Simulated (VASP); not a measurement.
# LiLuSe2: structure and properties in VASP, part 3 of 4

Wanted: the relaxed cell of LiLuSe2 and its properties. The cell is invented: it takes the structure of a Materials Project entry for LuCuSe2 (space group 156 there), with some of its atoms replaced by other elements, volume scaled by an estimate. It may not be a known or stable phase. Left out of this account: 1 further run (bands with HSE06: it diverged and was aborted).

VASP 6.6.1, plane waves and PAW; the level of theory is named at each step.

Still holding for the runs below: The data set Lu_3 holds the 4f electrons frozen in the core, so no f bands or f moments appear.

So far, gap on the k-mesh (eV): step 2 (rough relaxation of the start cell) 2.23; step 3 (full relaxation (revTPSS)) 2.14. The relaxed cell has a = 3.994, c = 6.858 Å (conventional setting).

**4. Density, ELF and potential (revTPSS)**

Level of this step: revTPSS, 4f electrons in the core; plane waves and PAW (Lu_3, Se, Li_sv); invented cell (VASP).

The relaxed cell gets a fresh self-consistent run, on a basis set for its own volume, to fix the density and to check the remaining stress.

INCAR

```
SYSTEM = LiLuSe2
PREC = Accurate
ENCUT = 650
EDIFF = 1E-06
NELM = 100
ISMEAR = -1
SIGMA = 0.05
LREAL = .FALSE.
ALGO = Normal
METAGGA = RTPSS
LASPH = .TRUE.
NBANDS = 18
LORBIT = 11
LWAVE = .FALSE.
LCHARG = .TRUE.
ISIF = 2
LELF = .TRUE.
LVHAR = .TRUE.
```

POSCAR

```
LiLuSe2
1.0
    3.9942993613      0.0000000025      0.0000000000
   -1.9971501770      3.4591648717      0.0000000000
    0.0000000000      0.0000000000      6.8578021548
Lu Se Li
1 2 1
Direct
    0.0000000000      0.0000000000      0.2081254442
    0.3333333300      0.6666666700      0.9613056494
    0.6666666700      0.3333333300      0.4237971045
    0.6666666700      0.3333333300      0.7875718019
```

KPOINTS

```
Automatic mesh
0
Gamma
8 8 4
0 0 0
```

The projector-augmented-wave data sets are Lu_3, Se and Li_sv (PBE family, release 64).

Launch:

```
$ mpirun -np 2 vasp_std
```

Numbers of over 12 decimals in the logs are rounded to 6 here.

Log:

```text
[banner, memory and clock lines left out]
running    2 mpi-ranks, on    1 nodes
 distrk:  each k-point on    2 cores,    1 groups
 distr:  one band on    1 cores,    2 groups

 POSCAR found type information on POSCAR LuSeLi
 POSCAR found :  3 types and       4 ions
 [... a notice as in an earlier step ...]

 LDA part: xc-table for (None), standard interpolation
 POSCAR, INCAR and KPOINTS ok, starting setup
 FFT: planning ... GRIDC
 FFT: planning ... GRID_SOFT
 FFT: planning ... GRID
 WAVECAR not read
 entering main loop
       N       E                     dE             d eps       ncg     rms          rms(c)
DAV:   1     0.227343589960E+03    0.22734E+03   -0.12373E+04  1740   0.174E+03
DAV:   2     0.634771388956E+02   -0.16387E+03   -0.15869E+03  2020   0.627E+02
DAV:   3     0.354793726435E+02   -0.27998E+02   -0.26605E+02  2478   0.206E+02
DAV:   4     0.327304754561E+02   -0.27489E+01   -0.27256E+01  2392   0.506E+01
DAV:   5     0.317262500954E+02   -0.10042E+01   -0.99724E+00  2392   0.187E+01    0.245E+01
DAV:   6     0.303410997512E+02   -0.13852E+01   -0.16748E+01  2062   0.436E+01    0.135E+01
DAV:   7     0.301786755310E+02   -0.16242E+00   -0.20322E+00  2288   0.144E+01    0.516E+00
DAV:   8     0.301355969897E+02   -0.43079E-01   -0.15686E-01  1892   0.325E+00    0.694E-01
DAV:   9     0.301469603263E+02    0.11363E-01   -0.47590E-02  2160   0.199E+00    0.386E-01
DAV:  10     0.301477345068E+02    0.77418E-03   -0.96473E-03  2096   0.872E-01    0.175E-01
DAV:  11     0.301467070372E+02   -0.10275E-02   -0.17375E-03  2120   0.394E-01    0.124E-01
DAV:  12     0.301473018167E+02    0.59478E-03   -0.33310E-03  2056   0.532E-01    0.421E-02
DAV:  13     0.301472984286E+02   -0.33881E-05   -0.71119E-04  1848   0.251E-01    0.183E-02
DAV:  14     0.301472956245E+02   -0.28041E-05   -0.88847E-05  1952   0.732E-02    0.127E-02
DAV:  15     0.301472894145E+02   -0.62100E-05   -0.21269E-05  1752   0.347E-02    0.549E-03
DAV:  16     0.301472891533E+02   -0.26123E-06   -0.24581E-06  1852   0.126E-02
   1 F= 0.30147289E+02 E0= 0.30147289E+02  d E =-.733385E-10
```

Wall time 2.7 min (2 MPI ranks of AMD EPYC 9R45, shared host); peak memory 0.47 GiB.

OUTCAR, selected parts (step 4):

```text
  LATTYP: Found a hexagonal cell.
 ALAT       =     3.9942993613
 C/A-ratio  =     1.7168973916

The static configuration has the point symmetry C_3v.

 Found     35 irreducible k-points:

   ENCUT  =  650.0 eV  47.77 Ry    6.91 a.u.   8.30  8.30 14.26*2*pi/ulx,y,z

   NELECT =      24.0000    total number of electrons

 E-fermi :   2.6856

 k-point     1 :       0.0000    0.0000    0.0000
  band No.  band energies     occupation
    ...
      8       0.0888      2.00000
      9       0.0888      2.00000
     10       1.2966      2.00000
     11       1.6894      2.00000
     12       1.6894      2.00000
     13       5.0507      0.00000
     14       5.1831      0.00000
     15       5.1831      0.00000
     16       5.4145      0.00000
     17       6.9160      0.00000
    ...

 k-point     2 :       0.1250    0.0000    0.0000
  band No.  band energies     occupation
    ...
      8      -0.2813      2.00000
      9       0.1046      2.00000
     10       0.8313      2.00000
     11       1.3824      2.00000
     12       1.4553      2.00000
     13       4.8795      0.00000
     14       5.3652      0.00000
     15       5.4993      0.00000
     16       6.1674      0.00000
     17       6.8661      0.00000
    ...

  Total       -0.0018902     -0.0018902      0.0088521      0.0000000      0.0000000     -0.0000000
  in kB       -0.0319614     -0.0319614      0.1496788      0.0000000      0.0000000     -0.0000000
  external PRESSURE =       0.0285853 kB  Pullay stress =       0.0000000 kB

  energy-cutoff  :      650.00
  volume of cell :       94.75
      direct lattice vectors                 reciprocal lattice vectors
     3.994299361  0.000000003  0.000000000     0.250356798  0.144543594  0.000000000
    -1.997150177  3.459164872  0.000000000    -0.000000000  0.289087117  0.000000000
     0.000000000  0.000000000  6.857802155     0.000000000  0.000000000  0.145819313

 POSITION                                       TOTAL-FORCE (eV/Angst)
 -----------------------------------------------------------------------------------
      0.00000      0.00000      1.42728         0.000000     -0.000000      0.005871
     -0.00000      2.30611      6.59244         0.000000     -0.000000     -0.000873
      1.99715      1.15305      2.90632        -0.000000     -0.000000      0.004310
      1.99715      1.15305      5.40101         0.000000      0.000000     -0.009307
 -----------------------------------------------------------------------------------
    total drift:                               -0.000010      0.000005     -0.007340

  FREE ENERGIE OF THE ION-ELECTRON SYSTEM (eV)
  ---------------------------------------------------
  free  energy   TOTEN  =        30.1472891533 eV

  energy  without entropy=       30.1472891533  energy(sigma->0) =       30.14728915

[... 4 parts as in an earlier step ...]

[... 7 further parts left out ...]
```

Numbers from this step:

```yaml
scf_cycles: 16
fermi_energy: 2.686 eV
pressure: 0.002859 GPa
```

Valence electrons inside each PAW sphere by angular momentum. Sphere charges, by row:

```tsv
atom	s (e)	p (e)	d (e)	tot (e)
Lu1	0.351	6.588	0.926	7.865
Se2	1.42	2.518	0.01	3.948
Se3	1.426	2.522	0.013	3.961
Li4	2.019	0.035	0	2.053
```

Valence density in the ac plane at fractional y = 0.333, with atoms of Se and Li within 0.2 Å of it. It is the smooth field of the valence electrons, not physical close to the nuclei.

Ten steps, logarithmic in the rise over the least value, from '0' (-0.1 e/Å³) to '9' (7.7 e/Å³), each cell a mean:
```
34443332222223
33443332222223
33333322343223
33333223677422
22222224899622
22222224798522
22222222465322
22222222233222
22222223333322
22222233444332
22222334555443
32222345555543
32223345544554
32223455403554
33223455534554
33223345555554
33233344555443
33333333444433
33333333333333
33333222222222
33333222222222
33333322222222
33433322222223
34443332222223
```
Columns run along a (4.0 Å), rows up along c (6.9 Å). Atoms in or near the plane, at fractional coordinates: Se at (0.67, 0.42), Li at (0.67, 0.79).

ELF in the ac plane at fractional y = 0.333, with atoms of Se and Li within 0.2 Å of it. It is the smooth field of the valence electrons, not physical close to the nuclei.

Values in units of 1e-1, 24 rows by 14 columns, each cell a mean:
```
7.5 8.0 8.2 8.1 7.6 6.5 4.7 2.1 0.9 0.5 0.6 1.4 3.6 5.9
7.4 7.9 8.1 8.0 7.6 6.4 4.5 1.5 0.4 0.3 0.3 0.9 3.2 5.8
7.0 7.6 7.8 7.7 7.2 5.8 3.1 0.5 0.4 1.2 0.8 0.3 1.7 4.9
6.2 6.9 7.2 7.0 6.5 4.5 1.5 0.5 4.0 7.6 6.0 1.2 0.6 3.1
4.3 5.4 5.8 5.6 4.8 2.6 0.6 1.7 7.9 9.8 9.3 3.8 0.2 1.3
1.9 2.8 3.4 3.1 2.3 1.0 0.3 1.2 6.9 9.7 8.7 2.9 0.1 0.5
0.6 0.8 1.1 1.0 0.7 0.4 0.2 0.3 1.5 3.7 2.6 0.5 0.2 0.3
0.4 0.3 0.3 0.3 0.3 0.7 1.3 1.4 1.1 0.9 1.0 1.3 1.4 0.9
1.0 0.3 0.2 0.3 0.7 2.4 4.5 6.1 6.2 6.0 6.1 6.2 5.3 3.3
2.8 0.8 0.3 0.5 2.0 4.9 7.1 8.4 8.8 9.0 8.9 8.6 7.7 6.0
4.3 1.5 0.4 0.9 3.2 6.4 7.9 8.7 8.9 9.1 9.0 8.8 8.3 7.3
5.6 2.4 0.7 1.4 4.5 7.4 8.4 8.7 8.5 8.2 8.4 8.6 8.5 7.9
6.3 3.0 0.9 1.8 5.2 7.8 8.5 8.3 7.4 6.3 6.8 8.1 8.6 8.2
6.7 3.3 1.1 2.1 5.6 8.1 8.6 8.0 6.2 4.2 5.2 7.5 8.5 8.4
6.3 2.9 1.0 1.8 5.2 8.0 8.6 8.2 6.8 5.3 6.1 7.8 8.6 8.4
4.7 1.8 0.7 1.1 3.5 7.0 8.3 8.4 7.9 7.3 7.6 8.3 8.5 7.7
2.7 1.0 0.5 0.7 1.8 4.9 7.4 8.2 8.1 8.0 8.1 8.2 7.8 6.1
1.3 0.8 0.7 0.7 0.9 2.4 5.0 7.0 7.4 7.5 7.5 7.2 5.9 3.5
0.8 0.9 1.0 0.9 0.7 1.0 2.3 4.5 5.5 5.8 5.7 4.9 3.1 1.5
0.8 1.1 1.3 1.2 0.9 0.7 1.1 2.0 2.7 3.0 2.9 2.3 1.4 0.9
1.4 1.8 2.0 1.9 1.5 1.2 1.1 1.0 1.1 1.1 1.1 1.0 1.0 1.1
3.2 3.6 3.8 3.7 3.4 2.7 1.9 1.0 0.8 0.7 0.7 0.9 1.4 2.3
5.8 6.4 6.6 6.5 6.1 5.0 3.4 1.5 0.8 0.6 0.7 1.1 2.5 4.3
7.1 7.6 7.9 7.8 7.3 6.0 4.2 2.0 0.9 0.5 0.7 1.4 3.2 5.3
```
Columns run along a (4.0 Å), rows up along c (6.9 Å). Atoms in or near the plane, at fractional coordinates: Se at (0.67, 0.42), Li at (0.67, 0.79).

Electrostatic potential energy in the ac plane at fractional y = 0.333, with atoms of Se and Li within 0.2 Å of it. With pseudopotentials it is smooth inside the atoms' cores, unlike the true potential.

Values in eV, 24 rows by 14 columns, each cell a mean:
```
  0  -1  -2  -1   0   1   2   2   1   1   1   2   2   2
  1   0  -1  -1   0   1   1   0  -1  -2  -1   0   1   1
  1   1   0   1   1   1   0  -3  -6  -8  -7  -4  -1   1
  2   2   2   2   2   1  -1  -6 -18 -32 -25  -9  -3   0
  2   3   3   3   2   1  -2 -10 -34 -45 -40 -17  -3   0
  2   3   3   3   3   1  -2  -8 -28 -42 -35 -14  -3   0
  3   3   4   4   3   2   0  -4 -10 -18 -14  -6  -2   1
  3   4   4   4   3   3   1  -1  -3  -4  -3  -2   1   2
  4   4   4   4   4   3   2   1   0  -1  -1   0   2   3
  4   4   4   4   4   3   2   0  -2  -3  -2  -1   2   3
  4   4   4   4   4   3   1  -4 -13 -19 -16  -7  -1   2
  3   4   4   4   4   1  -3 -24 -41 -46 -44 -31  -9   0
  2   4   4   4   3   0 -10 -39 -44 -36 -41 -43 -20  -3
  1   3   3   3   2  -1 -14 -44 -38 -20 -30 -44 -26  -4
  1   1   1   1   1  -1 -10 -40 -44 -35 -40 -44 -21  -3
  0  -1  -1  -1   0  -1  -4 -22 -39 -43 -42 -29  -8  -2
 -2  -3  -4  -3  -2  -1  -1  -6 -14 -20 -17  -8  -2  -1
 -3  -5  -6  -6  -4  -1   0   0  -1  -2  -2  -1   0  -1
 -4  -6  -7  -7  -5  -2   0   1   2   2   2   1   0  -1
 -4  -6  -7  -6  -4  -2   0   2   2   3   3   2   1  -1
 -2  -4  -5  -4  -3  -1   1   2   3   3   3   2   1   0
 -1  -2  -3  -3  -1   0   1   2   3   3   3   3   2   1
  0  -1  -2  -2  -1   1   2   3   3   3   3   3   2   1
  0  -1  -2  -2  -1   1   2   3   3   3   3   3   2   2
```
Columns run along a (4.0 Å; values clipped at the 3rd and 97th percentile), rows up along c (6.9 Å). Atoms in or near the plane, at fractional coordinates: Se at (0.67, 0.42), Li at (0.67, 0.79).

In this run the pressure is 0.00 GPa, small enough to go on.

**5. Bands along the symmetry lines (revTPSS)**

Levels along the symmetry lines show where the bands peak and cross; KPOINTS_OPT computes them in the converged potential.

INCAR, as its differences from that of step 4:

```diff
@@ -11,8 +11,6 @@
 LASPH = .TRUE.
-NBANDS = 18
+NBANDS = 26
 LORBIT = 11
 LWAVE = .FALSE.
-LCHARG = .TRUE.
-ISIF = 2
-LELF = .TRUE.
-LVHAR = .TRUE.
+LCHARG = .FALSE.
+KPAR = 2
```

POSCAR is that of step 4.

KPOINTS is that of step 4.

KPOINTS_OPT

```
Line mode
16
Line-mode
Reciprocal
  0.00000000   0.00000000   0.00000000 GAMMA
  0.50000000   0.00000000   0.00000000 M

  0.50000000   0.00000000   0.00000000 M
  0.33333333   0.33333333   0.00000000 K

  0.33333333   0.33333333   0.00000000 K
  0.00000000   0.00000000   0.00000000 GAMMA

  0.00000000   0.00000000   0.00000000 GAMMA
  0.00000000   0.00000000   0.50000000 A

  0.00000000   0.00000000   0.50000000 A
  0.50000000   0.00000000   0.50000000 L

  0.50000000   0.00000000   0.50000000 L
  0.33333333   0.33333333   0.50000000 H

  0.33333333   0.33333333   0.50000000 H
  0.00000000   0.00000000   0.50000000 A

  0.50000000   0.00000000   0.50000000 L
  0.50000000   0.00000000   0.00000000 M

  0.33333333   0.33333333   0.00000000 K
  0.33333333   0.33333333   0.50000000 H
```

Launch:

```
$ mpirun -np 2 vasp_std
```

Log:

```text
[... set-up lines as in an earlier step ...]
 entering main loop
       N       E                     dE             d eps       ncg     rms          rms(c)
DAV:   1     0.229246418987E+03    0.22925E+03   -0.11451E+04  2388   0.120E+03
DAV:   2     0.581708418918E+02   -0.17108E+03   -0.15900E+03  2764   0.425E+02
DAV:   3     0.353736704884E+02   -0.22797E+02   -0.21993E+02  3332   0.136E+02
DAV:   4     0.325039819604E+02   -0.28697E+01   -0.27806E+01  3560   0.393E+01
[...]
DAV:  14     0.301472916773E+02    0.77256E-05   -0.32989E-05  2404   0.418E-02    0.314E-03
DAV:  15     0.301472893342E+02   -0.23431E-05   -0.87602E-06  2192   0.169E-02    0.381E-03
DAV:  16     0.301472889079E+02   -0.42639E-06   -0.31962E-06  2792   0.875E-03
   1 F= 0.30147289E+02 E0= 0.30147289E+02  d E =-.574484E-10
 Start KPOINTS_OPT (optional k-point list driver)
k-point batch [1-35\144]
       N       E                     dE             ncg
DAV:   1    -0.420339690891E+04   -0.27564E+05     2638
DAV:   2    -0.936633455843E+04   -0.51629E+04     2874
DAV:   3    -0.982607119705E+04   -0.45974E+03     3314
DAV:   4    -0.986651802509E+04   -0.40447E+02     3286
[...]
DAV:   9    -0.987377736795E+04   -0.45686E-04     2302
DAV:  10    -0.987377737038E+04   -0.24247E-05     2054
DAV:  11    -0.987377737056E+04   -0.18349E-06     1572
[...]
k-point batch [71-105\144]
       N       E                     dE             ncg
DAV:   1    -0.424512016857E+04   -0.31660E+05     2644
DAV:   2    -0.939825621719E+04   -0.51531E+04     2898
DAV:   3    -0.986417080311E+04   -0.46591E+03     3304
DAV:   4    -0.990241212127E+04   -0.38241E+02     3384
[...]
DAV:  20    -0.227177889060E+07   -0.22267E+07     1270
DAV:  21    -0.670584914366E+05    0.22047E+07     1258
DAV:  22    -0.922074006076E+05   -0.25149E+05     1254
 WARNING: Sub-Space-Matrix is not hermitian in DAV            9
 -3.003369424695404E-004
 WARNING: Sub-Space-Matrix is not hermitian in DAV            5
 -1.404723175070982E-004
DAV:  23    -0.280969627591E+06   -0.18876E+06     1266
 WARNING: Sub-Space-Matrix is not hermitian in DAV            1
 -1.087538747706511E-004
 WARNING: Sub-Space-Matrix is not hermitian in DAV           17
 -4.281863867134951E-004
 WARNING: Sub-Space-Matrix is not hermitian in DAV           25
 -4.266545739701868E-004
 WARNING: Sub-Space-Matrix is not hermitian in DAV           33
 -4.272956012375554E-004
DAV:  24    -0.313400345822E+06   -0.32431E+05     1268
 WARNING: Sub-Space-Matrix is not hermitian in DAV            2
 -1.165364035498383E-004
 WARNING: Sub-Space-Matrix is not hermitian in DAV            6
  7.236161723129645E-005
 WARNING: Sub-Space-Matrix is not hermitian in DAV            7
 -1.375847890680551E-004
 WARNING: Sub-Space-Matrix is not hermitian in DAV           15
  2.695431514851634E-004
[...]
-54.959592
 WARNING: Sub-Space-Matrix is not hermitian in DAV           24
  -90.559148
 WARNING: Sub-Space-Matrix is not hermitian in DAV            1
  0.209215
 WARNING: Sub-Space-Matrix is not hermitian in DAV            2
   4.152637
 WARNING: Sub-Space-Matrix is not hermitian in DAV            3
   1.323222
 WARNING: Sub-Space-Matrix is not hermitian in DAV            4
   8.932208
 WARNING: Sub-Space-Matrix is not hermitian in DAV            5
   11.632931
 WARNING: Sub-Space-Matrix is not hermitian in DAV            6
   24.970690
 WARNING: Sub-Space-Matrix is not hermitian in DAV            7
  -1.085124
 WARNING: Sub-Space-Matrix is not hermitian in DAV            8
   2.253368
 WARNING: Sub-Space-Matrix is not hermitian in DAV            9
  -18.842167
 WARNING: Sub-Space-Matrix is not hermitian in DAV           10
  -21.245011
 WARNING: Sub-Space-Matrix is not hermitian in DAV           11
  -9.198404
 WARNING: Sub-Space-Matrix is not hermitian in DAV           12
   3.315383
 WARNING: Sub-Space-Matrix is not hermitian in DAV           13
   23.152784
 WARNING: Sub-Space-Matrix is not hermitian in DAV           14
  -19.146145
 WARNING: Sub-Space-Matrix is not hermitian in DAV           15
   9.919499
 WARNING: Sub-Space-Matrix is not hermitian in DAV           16
 -0.463614
 WARNING: Sub-Space-Matrix is not hermitian in DAV           17
  -25.592906
 WARNING: Sub-Space-Matrix is not hermitian in DAV           18
  -19.602779
 WARNING: Sub-Space-Matrix is not hermitian in DAV           19
  -15.121324
 WARNING: Sub-Space-Matrix is not hermitian in DAV           20
   10.256560
 WARNING: Sub-Space-Matrix is not hermitian in DAV           21
   18.532762
 WARNING: Sub-Space-Matrix is not hermitian in DAV           22
  -43.278844
 WARNING: Sub-Space-Matrix is not hermitian in DAV           23
  0.142442
 WARNING: Sub-Space-Matrix is not hermitian in DAV           24
  -4.296960
 WARNING: Sub-Space-Matrix is not hermitian in DAV            1
  -4.324545
 WARNING: Sub-Space-Matrix is not hermitian in DAV            2
 -5.336466528328913E-003
 WARNING: Sub-Space-Matrix is not hermitian in DAV            3
   4.859299
 WARNING: Sub-Space-Matrix is not hermitian in DAV            4
 -0.617466
 -----------------------------------------------------------------------------
|                                                                             |
|     EEEEEEE  RRRRRR   RRRRRR   OOOOOOO  RRRRRR      ###     ###     ###     |
|     E        R     R  R     R  O     O  R     R     ###     ###     ###     |
|     E        R     R  R     R  O     O  R     R     ###     ###     ###     |
|     EEEEE    RRRRRR   RRRRRR   O     O  RRRRRR       #       #       #      |
|     E        R   R    R   R    O     O  R   R                               |
|     E        R    R   R    R   O     O  R    R      ###     ###     ###     |
|     EEEEEEE  R     R  R     R  OOOOOOO  R     R     ###     ###     ###     |
|                                                                             |
|     EDDAV: Call to ZHEGV failed. Returncode = 4 2 4                         |
|                                                                             |
|       ---->  I REFUSE TO CONTINUE WITH THIS SICK JOB ... BYE!!! <----       |
|                                                                             |
 -----------------------------------------------------------------------------

Abort(1) on node <host> (rank 0 in comm 0): application called MPI_Abort(MPI_COMM_WORLD, 1) - process 0
```

Elapsed: 15 min, on 2 MPI ranks.

The run ended with an error.

VASP's message: “EDDAV: Call to ZHEGV failed. Returncode = 4 2 4”. No number of this run is used.

[end of part 3 of 4]

[Lines on the potential files, build, host, timing and source positions are cut from VASP's logs without a mark.]

[Logs are printed without paths, hosts, clocks, repeated set-up lines and the standing remarks that a program may print on its own settings, such as how far it seeks lower states.]

[Hosts, paths, dates, database ids (printed as entryN), source tags and the programs' standing remarks are cut or masked in the printed files.]

[A measured line is paired with the nearest computed mode of its activity, which favours agreement.]

[In band tables of VASP the shares of atoms and orbitals are scaled to a sum of 1 inside the atoms' spheres.]
